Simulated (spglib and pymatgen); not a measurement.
## HoHO₂ in Pmn2₁

Space group Pmn2₁ (No. 31); a = 3.4857 Å, b = 4.8485 Å, c = 5.4639 Å, α = 90.00°, β = 90.00°, γ = 90.00°

```json
[
 {"atom": "Ho", "site": "2a", "symmetry": "m..", "x": "0.5000", "y": "0.2768", "z": "0.4825"},
 {"atom": "H", "site": "2a", "symmetry": "m..", "x": "0.0000", "y": "0.8065", "z": "0.4626"},
 {"atom": "O", "site": "2a", "symmetry": "m..", "x": "0.0000", "y": "0.9787", "z": "0.3565"},
 {"atom": "O", "site": "2a", "symmetry": "m..", "x": "0.5000", "y": "0.4823", "z": "0.1212"}
]
```

Problem. Decompose the zone-centre vibrations into irreducible representations and say which are IR or Raman active.

Solution. Point group mm2, 8 atoms in the primitive cell, 24 modes. Γ = 8A1 + 4A2 + 4B1 + 8B2. Acoustic: A1 + B1 + B2. IR active: 7A1 + 3B1 + 7B2. Raman active: 7A1 + 4A2 + 3B1 + 7B2. Silent: none. (Labels as in phonopy's character tables, standard setting.)

Problem. State what symmetry allows for the dielectric, piezoelectric and elastic tensors.

Solution. 
* **Point group**: mm2
* **Centre of inversion**: no
* **Chiral (Sohncke) group**: no
* **Spontaneous polarisation**: allowed, components z
* **Dielectric tensor**: 3 independent; non-zero ε11, ε22, ε33
* **Piezoelectric tensor**: 5 independent; non-zero d15, d24, d31, d32, d33
* **Elastic tensor**: 9 independent; non-zero C11, C12, C13, C22, C23, C33, C44, C55, C66

(Cartesian frame: a along x, b in the xy plane; Voigt indices.)

Coordinates from mp-755543 of the Materials Project (computed, not measured). Worked out with spglib and pymatgen to 0.01 Å.
